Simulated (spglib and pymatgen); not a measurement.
**Eu(AlAu)2 structure problem**

```cif
data_Al4Au4Eu2
_chemical_formula_sum 'Eu2 Al4 Au4'
_space_group_name_H-M_alt 'P4/nmm :1'
_space_group_IT_number 129
_space_group_name_Hall 'P 4ab 2ab -1ab'
_cell_length_a 4.43211
_cell_length_b 4.43211
_cell_length_c 10.48055
_cell_angle_alpha 90.000
_cell_angle_beta 90.000
_cell_angle_gamma 90.000
loop_
_space_group_symop_operation_xyz
  'x, y, z'
  '-y+1/2, x+1/2, z'
  '-x, -y, z'
  'y+1/2, -x+1/2, z'
  'x+1/2, -y+1/2, -z'
  '-y, -x, -z'
  '-x+1/2, y+1/2, -z'
  'y, x, -z'
  '-x+1/2, -y+1/2, -z'
  'y, -x, -z'
  'x+1/2, y+1/2, -z'
  '-y, x, -z'
  '-x, y, z'
  'y+1/2, x+1/2, z'
  'x, -y, z'
  '-y+1/2, -x+1/2, z'
loop_
_atom_site_label
_atom_site_type_symbol
_atom_site_symmetry_multiplicity
_atom_site_Wyckoff_symbol
_atom_site_fract_x
_atom_site_fract_y
_atom_site_fract_z
_atom_site_occupancy
Eu1 Eu 2 c 0.50000 0.00000 0.24910 1
Al1 Al 2 c 0.00000 0.50000 0.12820 1
Al2 Al 2 b 0.50000 0.50000 0.50000 1
Au1 Au 2 c 0.00000 0.50000 0.37001 1
Au2 Au 2 a 0.00000 0.00000 0.00000 1
```

### Question
Which lines does a powder of this crystal give with Cu Kα radiation (λ = 1.54184 Å)?

### Answer
Simulated powder pattern, Cu Kα, λ = 1.54184 Å (kinematic, ideal powder, no thermal factors, no anomalous dispersion; the 30 strongest lines at most, above 1 %, up to 2θ = 90°):

```
2θ (°)  I/Imax (%)    hkl
------  ----------  -----
8.44            10  (001)
25.50           29  (003)
26.34           35  (102)
28.48           11  (110)
29.75           71  (111)
32.64           61  (103)
33.31          100  (112)
40.72           69  (200)
43.16          6.1  (005)
45.10           25  (114)
48.01           26  (105)
48.66           21  (203)
49.14           13  (212)
53.13           31  (213)
58.94           23  (220)
60.70           13  (116)
60.83          9.1  (205)
64.73           22  (215)
65.26          8.9  (223)
67.41           15  (311)
69.02          7.0  (303)
69.41           24  (312)
69.59          8.5  (117)
72.10          6.3  (008)
77.19           11  (314)
79.35          6.1  (305)
83.34          8.6  (323)
86.25           16  (208)
88.18          8.0  (400)
89.69          9.7  (316)
```

Structure: Materials Project mp-13485, relaxed with DFT. (spglib and pymatgen; tolerance 0.01 Å.)
